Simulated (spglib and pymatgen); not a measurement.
This cell was written in a non-standard basis with a shifted origin.

```cif
data_Cd2Cu4Er4
_chemical_formula_sum 'Cd2 Cu4 Er4'
_space_group_name_H-M_alt 'P 1'
_space_group_IT_number 1
_cell_length_a 7.40688
_cell_length_b 10.47491
_cell_length_c 11.09887
_cell_angle_alpha 19.303
_cell_angle_beta 48.137
_cell_angle_gamma 45.000
loop_
_space_group_symop_operation_xyz
  'x, y, z'
loop_
_atom_site_label
_atom_site_type_symbol
_atom_site_fract_x
_atom_site_fract_y
_atom_site_fract_z
_atom_site_occupancy
Cd1 Cd 0.15977 0.49437 0.11102 1
Cd2 Cd 0.15977 0.99437 0.11102 1
Cu1 Cu 0.65977 0.61467 0.11102 1
Cu2 Cu 0.41917 0.11467 0.11102 1
Cu3 Cu 0.90037 0.87407 0.11102 1
Cu4 Cu 0.65977 0.37407 0.11102 1
Er1 Er 0.00809 0.82021 0.61102 1
Er2 Er 0.65977 0.66853 0.61102 1
Er3 Er 0.31145 0.16853 0.61102 1
Er4 Er 0.65977 0.32021 0.61102 1
```

What is the symmetry of this crystal? Give space group, standard cell and sites.

Tetragonal, point group 4/mmm, Pearson symbol tP10; the primitive cell holds 10 atoms. Sites, in one of the equivalent choices of origin:

Space group P4/mbm (No. 127); a = b = 7.407 Å, c = 3.669 Å, α = β = γ = 90.00°

| atom | site | symmetry | x | y | z |
|---|---|---|---|---|---|
| Er | 4h | m.2m | 0.1742 | 0.3258 | 0.5000 |
| Cd | 2a | 4/m.. | 0.0000 | 0.0000 | 0.0000 |
| Cu | 4g | m.2m | 0.3797 | 0.1203 | 0.0000 |

Structure: Materials Project mp-1206454, relaxed with DFT. By spglib and pymatgen, symprec 0.01 Å.
